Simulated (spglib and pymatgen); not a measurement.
Space group F-43m (No. 216); a = b = c = 13.2811 Å, α = β = γ = 90.00°

| atom | site | symmetry | x | y | z |
|---|---|---|---|---|---|
| Lu | 16e | .3m | 0.9006 | 0.9006 | 0.9006 |
| Lu | 24g | 2.mm | 0.0608 | 0.2500 | 0.2500 |
| Lu | 24f | 2.mm | 0.0000 | 0.0000 | 0.3110 |
| In | 16e | .3m | 0.6664 | 0.6664 | 0.6664 |
| Rh | 16e | .3m | 0.1076 | 0.1076 | 0.1076 |

Task: Do the factor-group analysis of the Γ-point phonons.

Result: Point group -43m, 24 atoms in the primitive cell, 72 modes. Γ = 5A1 + 5E + 7T1 + 12T2. Acoustic: T2. IR active: 11T2. Raman active: 5A1 + 5E + 11T2. Silent: 7T1. (Labels as in phonopy's character tables, standard setting.)

The structure is the DFT-relaxed one (GGA, GGA+U or r2SCAN) of Materials Project entry mp-1210928. By spglib and pymatgen, symprec 0.01 Å.
